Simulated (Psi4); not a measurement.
Psi4 input (wB97X-D/6-311+G**):

```
memory 1500 MB

molecule {
0 2
C    -0.47405395    1.39894466   -0.52796361
C    -0.38599760   -0.11682684   -0.36366009
C    -1.69857906   -0.70324892    0.15235700
C     0.77242340   -0.49729897    0.55823938
N     2.04993320   -0.10331456    0.03528619
H     0.47302132    1.80536197   -0.88334974
H    -0.71205540    1.87670751    0.42747603
H    -1.25512898    1.67197360   -1.24004050
H    -0.16764896   -0.55589574   -1.34301878
H    -1.64837683   -1.79156365    0.23414033
H    -2.52648541   -0.45563346   -0.51416390
H    -1.94133398   -0.30465751    1.14173879
H     0.77057344   -1.58650621    0.73666695
H     0.61509119   -0.05136855    1.55677763
H     2.76005442   -0.37463558    0.72293372
symmetry c1
no_reorient
no_com
}

set {
  basis 6-311+G**
  reference uks
  scf_type df
  df_basis_scf def2-universal-jkfit
  dft_radial_points 99
  dft_spherical_points 590
  e_convergence 1e-8
  d_convergence 1e-7
  maxiter 150
}

e = energy('wb97x-d')
print_out(f'\nFINAL {e:.10f} DIPOLE {variable("CURRENT DIPOLE")[0]:.6f} {variable("CURRENT DIPOLE")[1]:.6f} {variable("CURRENT DIPOLE")[2]:.6f}\n')
```

Output:

```
   => Loading Basis Set <=

    Name: 6-311+G**
    Role: ORBITAL
    Keyword: BASIS
    atoms 1-4  entry C          line   129 file 6-311pgss.gbs
    atoms 5    entry N          line   150 file 6-311pgss.gbs
    atoms 6-15 entry H          line    42 file 6-311pgss.gbs

   => WB97X-D: Empirical Dispersion <=

    Chai and Head-Gordon Dispersion Correction
    Chai, J.-D.; Head-Gordon, M. (2010), J. Chem. Phys., 132: 6615-6620

        s6 =       1.000000

         ---------------------------------------------------------
                                   SCF
               by Justin Turney, Rob Parrish, Andy Simmonett
                          and Daniel G. A. Smith
                              UKS Reference
         ---------------------------------------------------------

  ==> Geometry <==

    Molecular point group: c1
    Full point group: C1

    Geometry (in Angstrom), charge = 0, multiplicity = 2:

       Center              X                  Y                   Z               Mass
    ------------   -----------------  -----------------  -----------------  -----------------
         C           -0.474053950000     1.398944660000    -0.527963610000    12.000000000000
         C           -0.385997600000    -0.116826840000    -0.363660090000    12.000000000000
         C           -1.698579060000    -0.703248920000     0.152357000000    12.000000000000
         C            0.772423400000    -0.497298970000     0.558239380000    12.000000000000
         N            2.049933200000    -0.103314560000     0.035286190000    14.003074004430
         H            0.473021320000     1.805361970000    -0.883349740000     1.007825032230
         H           -0.712055400000     1.876707510000     0.427476030000     1.007825032230
         H           -1.255128980000     1.671973600000    -1.240040500000     1.007825032230
         H           -0.167648960000    -0.555895740000    -1.343018780000     1.007825032230
         H           -1.648376830000    -1.791563650000     0.234140330000     1.007825032230
         H           -2.526485410000    -0.455633460000    -0.514163900000     1.007825032230
         H           -1.941333980000    -0.304657510000     1.141738790000     1.007825032230
         H            0.770573440000    -1.586506210000     0.736666950000     1.007825032230
         H            0.615091190000    -0.051368550000     1.556777630000     1.007825032230
         H            2.760054420000    -0.374635580000     0.722933720000     1.007825032230

  Running in c1 symmetry.

  Rotational constants: A =      0.25477  B =      0.12029  C =      0.09037 [cm^-1]
  Rotational constants: A =   7637.96021  B =   3606.17826  C =   2709.10015 [MHz]
  Nuclear repulsion =  184.335376111788293

  Charge       = 0
  Multiplicity = 2
  Electrons    = 41
  Nalpha       = 21
  Nbeta        = 20

[...]
      27A      0.116685    28A      0.121017    29A      0.127048
      30A      0.134301    31A      0.156689    32A      0.158328
      33A      0.171995    34A      0.174920    35A      0.182091
      36A      0.190825    37A      0.211976    38A      0.231849
      39A      0.240886    40A      0.247630    41A      0.257481
      42A      0.263899    43A      0.270031    44A      0.279184
      45A      0.297458    46A      0.305036    47A      0.315423
      48A      0.317234    49A      0.325491    50A      0.338869
      51A      0.345980    52A      0.354203    53A      0.359757
      54A      0.391344    55A      0.427494    56A      0.463491
      57A      0.487193    58A      0.509401    59A      0.525855
      60A      0.550460    61A      0.581242    62A      0.590067
      63A      0.616772    64A      0.658395    65A      0.671180
      66A      0.699572    67A      0.715483    68A      0.735799
      69A      0.739028    70A      0.740867    71A      0.752201
      72A      0.758755    73A      0.760318    74A      0.788166
      75A      0.805891    76A      0.830115    77A      0.838664
      78A      0.908359    79A      0.953106    80A      0.954599
      81A      0.977446    82A      1.056738    83A      1.070427
      84A      1.079431    85A      1.123739    86A      1.167937
      87A      1.259746    88A      1.282831    89A      1.293255
      90A      1.344433    91A      1.397420    92A      1.500686
      93A      1.519766    94A      1.531874    95A      1.546940
      96A      1.560682    97A      1.606477    98A      1.629109
      99A      1.631499   100A      1.643038   101A      1.672360
     102A      1.678390   103A      1.695052   104A      1.708979
     105A      1.714201   106A      1.754879   107A      1.786067
     108A      1.805826   109A      1.844084   110A      1.868247
     111A      1.884795   112A      1.905873   113A      1.987709
     114A      2.057651   115A      2.064277   116A      2.093092
     117A      2.153552   118A      2.166932   119A      2.201887
     120A      2.215071   121A      2.234616   122A      2.316505
     123A      2.375072   124A      2.410921   125A      2.438474
     126A      2.452536   127A      2.502330   128A      2.536028
     129A      2.542846   130A      2.573189   131A      2.598595
     132A      2.608163   133A      2.619559   134A      2.630033
     135A      2.661187   136A      2.665957   137A      2.690838
     138A      2.717359   139A      2.756557   140A      2.784341
     141A      2.798489   142A      2.805663   143A      2.838064
     144A      2.868833   145A      2.873177   146A      2.903217
     147A      3.020614   148A      3.039769   149A      3.060819
     150A      3.158396   151A      3.228871   152A      3.243134
     153A      3.528708   154A      3.653852   155A      3.811257
     156A      3.882297   157A      3.901256   158A      3.940330
     159A      3.953243   160A      4.079637   161A      4.115774
     162A      4.326300   163A      4.417991   164A      4.521500
     165A      4.904350   166A     23.967926   167A     23.990843
     168A     24.099016   169A     24.113771   170A     35.648883

    Final Occupation by Irrep:
              A
    DOCC [    20 ]
    SOCC [     1 ]
    NA   [    21 ]
    NB   [    20 ]

  @DF-UKS Final Energy:  -213.13029732505029

   => Energetics <=

    Nuclear Repulsion Energy =            184.3353761117882925
    One-Electron Energy =                -651.0840680762220245
    Two-Electron Energy =                 275.6136452728528639
    DFT Exchange-Correlation Energy =     -21.9875839292272346
    Empirical Dispersion Energy =          -0.0076667042421250
    VV10 Nonlocal Energy =                  0.0000000000000000
    Total Energy =                       -213.1302973250502646

  UHF NO Occupations:
  HONO-2 :   19  A 1.9994819
  HONO-1 :   20  A 1.9990667
  HONO-0 :   21  A 1.0000000
  LUNO+0 :   22  A 0.0009333
  LUNO+1 :   23  A 0.0005181
  LUNO+2 :   24  A 0.0003578
  LUNO+3 :   25  A 0.0003116

Computation Completed

Properties will be evaluated at   0.000000,   0.000000,   0.000000 [a0]

Properties computed using the SCF density matrix

 Multipole Moments:

 ------------------------------------------------------------------------------------
     Multipole            Electronic (a.u.)      Nuclear  (a.u.)        Total (a.u.)
 ------------------------------------------------------------------------------------

 L = 1.  Multiply by 2.5417464519 to convert [e a0] to [Debye]
 Dipole X            :         -0.2125315           -0.0000001           -0.2125316
 Dipole Y            :         -0.3550788            0.0000001           -0.3550787
 Dipole Z            :          0.5942399           -0.0000001            0.5942398
 Magnitude           :                                                    0.7241350

 ------------------------------------------------------------------------------------

FINAL -213.1302973251 DIPOLE -0.212532 -0.355079 0.594240

*** Psi4 exiting successfully. Buy a developer a beer!
```

The geometry given is a B3LYP-D3(BJ)/def2-TZVP minimum.
